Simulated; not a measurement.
Input for the program: R-B97M-V/def2-TZVPP on C3H7F (SMILES CCCF).

Input for the program:
```yaml
crystal:
  periodic: [false, false, false]
  atoms:
    - {symbol: C, position_ang: [-1.29420773, -0.19054163, -0.07443720]}
    - {symbol: C, position_ang: [0.00111487, 0.58175786, 0.16817224]}
    - {symbol: C, position_ang: [1.21778907, -0.28587421, -0.06431632]}
    - {symbol: F, position_ang: [2.38778699, 0.44510740, 0.16337902]}
    - {symbol: H, position_ang: [-2.16384612, 0.44456453, 0.09614949]}
    - {symbol: H, position_ang: [-1.37573794, -1.05057912, 0.59419767]}
    - {symbol: H, position_ang: [-1.35038341, -0.56061194, -1.10072959]}
    - {symbol: H, position_ang: [0.03068640, 0.96072145, 1.19277996]}
    - {symbol: H, position_ang: [0.05605423, 1.44843516, -0.49527244]}
    - {symbol: H, position_ang: [1.23300644, -1.14285579, 0.61456312]}
    - {symbol: H, position_ang: [1.25773720, -0.65012369, -1.09448594]}
basis:
  gaussian:
    orbitals: def2-TZVPP
hamiltonian:
  xc: {name: B97M-V}
scf: {lower_state_search: off}
```

### Question
Predict the final total energy.

### Answer
-218.4285 hartree.

### Question
How many basis functions does it have, and what does it roughly cost on one machine?

### Answer
222 functions; about 7 core-seconds (a rough figure).
